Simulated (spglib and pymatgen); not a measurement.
## Tl2Se3 in C2/c

Space group C2/c (No. 15); a = 12.776 Å, b = 6.373 Å, c = 7.600 Å, α = γ = 90.00°, β = 111.54°

| atom | site | symmetry | x | y | z |
|---|---|---|---|---|---|
| Tl | 8f | 1 | 0.3889 | 0.1791 | 0.0248 |
| Se | 4e | 2 | 0.0000 | 0.1534 | 0.2500 |
| Se | 8f | 1 | 0.1867 | 0.1672 | 0.5605 |

### Question
Expand the sites to the full conventional cell.

### Answer
20 atoms, in fractional coordinates:

```csv
atom,x,y,z
Tl,0.1111,0.3209,0.9752
Tl,0.1111,0.6791,0.4752
Tl,0.3889,0.1791,0.0248
Tl,0.3889,0.8209,0.5248
Tl,0.6111,0.1791,0.4752
Tl,0.6111,0.8209,0.9752
Tl,0.8889,0.3209,0.5248
Tl,0.8889,0.6791,0.0248
Se,0.0000,0.1534,0.2500
Se,0.0000,0.8466,0.7500
Se,0.5000,0.3466,0.7500
Se,0.5000,0.6534,0.2500
Se,0.1867,0.1672,0.5605
Se,0.1867,0.8328,0.0605
Se,0.3133,0.3328,0.4395
Se,0.3133,0.6672,0.9395
Se,0.6867,0.3328,0.0605
Se,0.6867,0.6672,0.5605
Se,0.8133,0.1672,0.9395
Se,0.8133,0.8328,0.4395
```

Structure: Materials Project mp-1080677, relaxed with DFT. Analysis: spglib and pymatgen, 0.01 Å.
